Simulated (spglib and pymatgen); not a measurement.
The cell below is in an arbitrary setting: basis, origin, orientation and order of atoms are not standard.

```
CELL_PARAMETERS angstrom
    -12.63072    -7.48514    10.69484
      5.96082     7.48514   -10.69484
      5.96082     0.00000   -10.69484
ATOMIC_POSITIONS crystal
  Ca 0.07937 0.47408 0.13656
  Ca 0.07937 0.60488 0.50576
  Ca 0.54757 0.84148 0.96856
  Ca 0.54757 0.17388 0.13616
  O  0.73417 0.47998 0.85116
  O  0.08877 0.01308 0.84196
  O  0.68007 0.13298 0.48966
  O  0.68007 0.14738 0.97526
  O  0.20947 0.34948 0.49456
  O  0.20947 0.98968 0.35436
  O  0.15487 0.76078 0.07946
  O  0.52987 0.44918 0.89106
  O  0.94437 0.57868 0.19896
  O  0.43057 0.85558 0.63976
  O  0.15487 0.46918 0.87106
  O  0.35187 0.08018 0.65406
  O  0.08877 0.08468 0.27036
  O  0.35187 0.54378 0.69046
  O  0.43057 0.92578 0.06956
  O  0.94437 0.23028 0.04736
  O  0.52987 0.53078 0.30946
  O  0.73417 0.90858 0.92256
  Rb 0.59597 0.71498 0.45876
  Rb 0.98117 0.03248 0.89786
  Rb 0.98117 0.85008 0.58026
  Rb 0.59597 0.39718 0.27656
  Si 0.99237 0.19758 0.02046
  Si 0.30597 0.18178 0.39356
  Si 0.30597 0.35038 0.72496
  Si 0.54707 0.14498 0.89486
  Si 0.99237 0.70738 0.01066
  Si 0.54707 0.86938 0.67046
```

### Question
Determine the space group and list the independent atoms.

### Answer
Monoclinic, point group m, Pearson symbol mP32; the primitive cell holds 32 atoms. Sites, in one of the equivalent choices of origin:

Space group Pc (No. 7); a = 6.6699 Å, b = 7.4851 Å, c = 12.2438 Å, α = 90.00°, β = 119.13°, γ = 90.00°

| atom | site | symmetry | x | y | z |
|---|---|---|---|---|---|
| Rb | 2a | 1 | 0.4393 | 0.4088 | 0.2273 |
| Rb | 2a | 1 | 0.8245 | 0.6589 | 0.0987 |
| Ca | 2a | 1 | 0.8729 | 0.1662 | 0.9140 |
| Ca | 2a | 1 | 0.3411 | 0.0654 | 0.6452 |
| Si | 2a | 1 | 0.1145 | 0.4157 | 0.4071 |
| Si | 2a | 1 | 0.4281 | 0.7451 | 0.4508 |
| Si | 2a | 1 | 0.8734 | 0.1378 | 0.1837 |
| O | 2a | 1 | 0.4761 | 0.1742 | 0.8432 |
| O | 2a | 1 | 0.3317 | 0.5358 | 0.4102 |
| O | 2a | 1 | 0.8906 | 0.5408 | 0.3661 |
| O | 2a | 1 | 0.9899 | 0.0351 | 0.1117 |
| O | 2a | 1 | 0.2656 | 0.1458 | 0.9911 |
| O | 2a | 1 | 0.2110 | 0.6799 | 0.0419 |
| O | 2a | 1 | 0.7404 | 0.0072 | 0.2339 |
| O | 2a | 1 | 0.6863 | 0.2857 | 0.0795 |
| O | 2a | 1 | 0.0686 | 0.2682 | 0.2941 |

The structure is the DFT-relaxed one (GGA, GGA+U or r2SCAN) of Materials Project entry mp-1020641. Worked out with spglib and pymatgen to 0.01 Å.
